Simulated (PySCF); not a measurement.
These are B3LYP-D3(BJ)/def2-TZVP // PBE0-D3(BJ)/def2-SVP (PySCF) values and carry that method's errors. Gas-phase values, no solvent. B3LYP has the VWN-RPA correlation part, as in Gaussian. Delta-SCF ions had no search for a lower state. 

Reference species: [Ga(CH3)3(CH3CN)] (neutral, multiplicity 1).

```json
{
  "vertical ionisation energy (Delta-SCF)": "8.34 eV",
  "S1 oscillator strength": "0.000",
  "HOMO–LUMO gap": "5.71 eV",
  "dipole_moment": "7.10 D"
}
```

Changed species: [Ga(CH3)3(CO)] (adduct with CO; the reference has adduct with CH3CN).

Problem. What does the change do to the vertical ionisation energy (Delta-SCF), S1 oscillator strength, HOMO–LUMO gap and dipole moment?

Solution. the vertical ionisation energy (Delta-SCF) increases by 0.79 eV, to 9.13 eV; the S1 oscillator strength stays essentially unchanged; the HOMO–LUMO gap drops by 0.64 eV, to 5.07 eV; the dipole moment falls by 5.69 D, to 1.41 D.
